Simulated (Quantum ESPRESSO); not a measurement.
# Habitual settings against a tight run: Li3Mg (P1, 4 atoms in the cell)

Self-consistent single point.

```yaml
crystal:
  lattice:
    - [4.30344, 0.00000, 0.00000]
    - [0.00000, 4.30344, 0.00000]
    - [0.00000, 0.00000, 4.30344]
  atoms:
    - { symbol: Li, position: [0.50577, 0.50343, 0.99962] }
    - { symbol: Li, position: [0.00280, 0.49864, 0.50596] }
    - { symbol: Li, position: [0.50320, 0.99427, 0.50024] }
    - { symbol: Mg, position: [0.98823, 0.00366, 0.99418] }
```

Level of theory: LDA (PZ), GBRV 1.5 ultrasoft (LDA) pseudopotentials (plane waves; Quantum ESPRESSO).

Base settings: ecutwfc = 40 Ry; ecutrho = 200 Ry; occupations = smearing; smearing = fd; degauss = 0.0036749 Ry; potentials = {Li: li_lda_v1.4.uspp.F.UPF, Mg: mg_lda_v1.4.uspp.F.UPF}; K_POINTS = automatic 9 9 9 0 0 0; conv_thr = 1e-08 Ry; mixing_beta = 0.7.

Tight run (finer mesh or higher cutoff; not a proven limit): ecutwfc: 40 Ry → 56 Ry; ecutrho: 200 Ry → 280 Ry; conv_thr: 1e-08 Ry → 7.3e-11 Ry; K_POINTS: automatic 9 9 9 0 0 0 → automatic 13 13 13 0 0 0. It gave Fermi level (on the code's own zero) 2.16 eV; pressure -0.99 GPa; largest force (vector length) 0.172 eV/Å.

Quick runs, as changes from the base:
- A: the base itself
- B: ecutwfc: 40 Ry → 24 Ry; ecutrho: 200 Ry → 120 Ry; conv_thr: 1e-08 Ry → 7.3e-05 Ry; pseudopotentials: {Li: li_lda_v1.4.uspp.F.UPF, Mg: mg_lda_v1.4.uspp.F.UPF} → {Li: li_pbesol_v1.4.uspp.F.UPF, Mg: mg_pbesol_v1.4.uspp.F.UPF}; K_POINTS: automatic 9 9 9 0 0 0 → automatic 1 1 1 1 1 1 [PBEsol]
- C: ecutwfc: 40 Ry → 32 Ry; ecutrho: 200 Ry → 160 Ry; smearing: fd → mp; degauss: 0.0036749 Ry → 0.0099958 Ry; K_POINTS: automatic 9 9 9 0 0 0 → automatic 6 6 6 0 0 0
- D: ecutwfc: 40 Ry → 28 Ry; ecutrho: 200 Ry → 140 Ry; smearing: fd → gauss; degauss: 0.0036749 Ry → 0.0147 Ry; K_POINTS: automatic 9 9 9 0 0 0 → automatic 8 8 8 0 0 0
- E: ecutwfc: 40 Ry → 28 Ry; ecutrho: 200 Ry → 140 Ry; K_POINTS: automatic 9 9 9 0 0 0 → automatic 4 4 4 0 0 0
- F: ecutwfc: 40 Ry → 20 Ry; ecutrho: 200 Ry → 100 Ry; K_POINTS: automatic 9 9 9 0 0 0 → automatic 8 8 8 0 0 0

Energies are extrapolated to zero smearing width, which holds to low order in the width alone (under cold and Methfessel-Paxton smearing the free energy itself is taken).

Dashes: energy of B, another energy zero; time of B, E, under 30 s.

† marks runs with another functional, U, potentials or spin treatment: their distance from the tight run is not a convergence error alone.

The count of work is k-points × plane waves × bands × iterations; it is no time. Core times come from one kind of shared machine and are given to one figure; runs under 30 s give none.

The starting cell comes from a database of computed structures (which also holds hypothetical and non-ambient phases and stackings), without a prior relaxation at this level. Its atoms were displaced at random from the sites of space group no. 221.

```
run  energy less tight (meV/atom)  pressure less tight (GPa)  largest miss in a force vector (eV/Å)  count of work / tight  core time / tight (rough)
---  ----------------------------  -------------------------  -------------------------------------  ---------------------  -------------------------
A                            -1.5                       0.00                                  0.002                   0.18                        0.2
B†                              –                     -20.48                                  0.148                0.00028                          –
C                            13.0                      -1.43                                  0.007                  0.039                       0.07
D                            98.3                      -6.42                                  0.002                  0.075                        0.1
E                           115.0                      -6.05                                  0.006                  0.010                          –
F                          2037.5                     -75.47                                  0.009                  0.046                       0.07
```

Among the runs at the tight run's level, the energy misses run from 1.5 to 2037.5 meV/atom.
